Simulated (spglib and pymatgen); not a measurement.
Total pair distribution g(r) of the ideal crystal, all pairs weighted alike, broadened by a Gaussian of σ = 0.08 Å:

```
r (Å) | g(r)
      1.8 |  0.00
      1.9 | # 0.16
      2.0 | ############ 1.34
      2.1 | ########################## 2.84
      2.2 | ################ 1.71
      2.3 | ####### 0.73
      2.4 | ######### 1.02
      2.5 | ################ 1.72
      2.6 | ############################## 3.25
      2.7 | ####################### 2.47
      2.8 | ######## 0.84
      2.9 | ######### 1.00
      3.0 | ###### 0.61
      3.1 | # 0.08
      3.2 |  0.03
      3.3 | ### 0.28
      3.4 | ###### 0.69
      3.5 | ####### 0.79
      3.6 | ###### 0.65
      3.7 | ###### 0.61
      3.8 | ####### 0.74
      3.9 | ########### 1.23
      4.0 | ################ 1.70
      4.1 | ########## 1.13
      4.2 | ########### 1.23
      4.3 | ############ 1.31
      4.4 | ########## 1.08
      4.5 | ########### 1.21
      4.6 | ############### 1.58
      4.7 | ########## 1.11
      4.8 | ###### 0.66
      4.9 | ######### 1.00
      5.0 | ####### 0.76
      5.1 | ####### 0.79
      5.2 | ########### 1.17
      5.3 | ########## 1.04
      5.4 | ###### 0.60
      5.5 | ##### 0.58
      5.6 | ########## 1.06
      5.7 | ############# 1.36
      5.8 | ######### 0.96
      5.9 | ######## 0.84
      6.0 | ########### 1.14
```

Q: Which structure gives this pair distribution?
A) In3(Co10B3)2, Fm-3m (No. 225), a = b = c = 10.6845 Å, α = β = γ = 90.00°
B) Tm6InCo2, Immm (No. 71), a = 9.2883 Å, b = 9.4165 Å, c = 9.7691 Å, α = β = γ = 90.00°
C) Y6InCo2, Immm (No. 71), a = 9.5539 Å, b = 9.7192 Å, c = 10.0116 Å, α = β = γ = 90.00°

A: A, In3(Co10B3)2, Fm-3m (No. 225), a = b = c = 10.6845 Å, α = β = γ = 90.00°

Other candidates: Tm6InCo2, DFT-relaxed, Materials Project mp-1208240; Y6InCo2, DFT-relaxed, Materials Project mp-1207941.

Structure: Materials Project mp-1193971, relaxed with DFT. Analysis: spglib and pymatgen, 0.01 Å.
